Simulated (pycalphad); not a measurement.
An equivalent pycalphad script:

```python
from pycalphad import Database, equilibrium, calculate, variables as v
import numpy as np
db = Database('COST507.tdb')
comps = ['MG', 'LI', 'AL', 'VA']
phases = ['AL12MG17', 'AL2LI3', 'AL4LI9', 'ALLI', 'ALLIMG_TAU', 'ALMG_BETA', 'ALMG_EPS', 'ALMG_GAMMA', 'BCC_A2', 'FCC_A1', 'HCP_A3', 'LIQUID']
eq = equilibrium(db, comps, phases, {v.X('LI'): 0.0014, v.X('AL'): 0.0228, v.T: np.arange(1050, 349, -25), v.P: 101325, v.N: 1}, output=['HM', 'SM'])
```

CALPHAD calculation (pycalphad, COST 507 light-alloy database (1999)), 1 atm. These are 1990s assessments: newer ones move some temperatures and phases. Phase fractions are per mole of atoms. Kinetics are ignored, which matters at the lower temperatures.

Results at three of the temperatures:

```
T = 1000.00 K, P = 101325 Pa, N = 1 mol of atoms
G = -48022 J/mol, H = 28631 J/mol, S = 76.65 J/(mol K)  (SER reference)
chemical potentials (J/mol): Mg -47311, Li -106206, Al -74885
phase             fraction      x(Mg)      x(Li)      x(Al)
LIQUID              1.0000     0.9758     0.0014     0.0228
```

```
T = 825.00 K, P = 101325 Pa, N = 1 mol of atoms
G = -35826 J/mol, H = 14857 J/mol, S = 61.43 J/(mol K)  (SER reference)
chemical potentials (J/mol): Mg -35419, Li -83808, Al -50292
phase             fraction      x(Mg)      x(Li)      x(Al)
HCP_A3              1.0000     0.9758     0.0014     0.0228
```

```
T = 650.00 K, P = 101325 Pa, N = 1 mol of atoms
G = -25677 J/mol, H = 9652 J/mol, S = 54.35 J/(mol K)  (SER reference)
chemical potentials (J/mol): Mg -25397, Li -65044, Al -35274
phase             fraction      x(Mg)      x(Li)      x(Al)
HCP_A3              1.0000     0.9758     0.0014     0.0228
```

Changes of the phase set, refined by bisection:

```json
[
 {"T (K)": "909.7", "phases above": "LIQUID", "phases below": "HCP_A3 + LIQUID"},
 {"T (K)": "877.3", "phases above": "HCP_A3 + LIQUID", "phases below": "HCP_A3"},
 {"T (K)": "451.3", "phases above": "HCP_A3", "phases below": "ALMG_GAMMA + HCP_A3"},
 {"T (K)": "403.0", "phases above": "ALMG_GAMMA + HCP_A3", "phases below": "ALLI + ALMG_GAMMA + HCP_A3"}
]
```

Database names, with the compositions (at.%) that they take in these runs: ALMG_GAMMA: Mg 59 Al 41; ALLI: Al 51 Li 49. HCP_A3 is hcp.
